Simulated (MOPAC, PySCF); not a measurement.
Ligand exchange on a metal centre used in film growth or etching (Zr OH-NH2). Gas-phase values, no solvent. One relaxed conformer stands for each flexible species; it need not be the lowest.

Quantity: redistribution energy (mixed species minus the weighted end members), in kcal/mol. Semi-empirical values (MOPAC) are differences of heats of formation.

Level 1: PBE-D3(BJ)/def2-TZVP // PBE-D3(BJ)/def2-SVP (PySCF)
Level 2: M06-2X/6-31G* (LANL2DZ on Zr) // PBE-D3(BJ)/def2-SVP (PySCF)
Level 3: HF/6-31G* (LANL2DZ on Zr) // PBE-D3(BJ)/def2-SVP (PySCF)
Level 4: PM7 // PBE-D3(BJ)/def2-SVP (MOPAC)

| species | level 1 | level 2 | level 3 | level 4 |
|---|---|---|---|---|
| 3 of 4 OH replaced by NH2: [Zr(OH)(NH2)3] | -0.92 | -1.25 | -0.75 | 0.61 |
| 2 of 4 OH replaced by NH2: [Zr(OH)2(NH2)2] | -0.97 | -1.81 | -1.11 | 3.76 |
| 1 of 4 OH replaced by NH2: [Zr(OH)3(NH2)] | -0.88 | -1.73 | -0.99 | 4.44 |
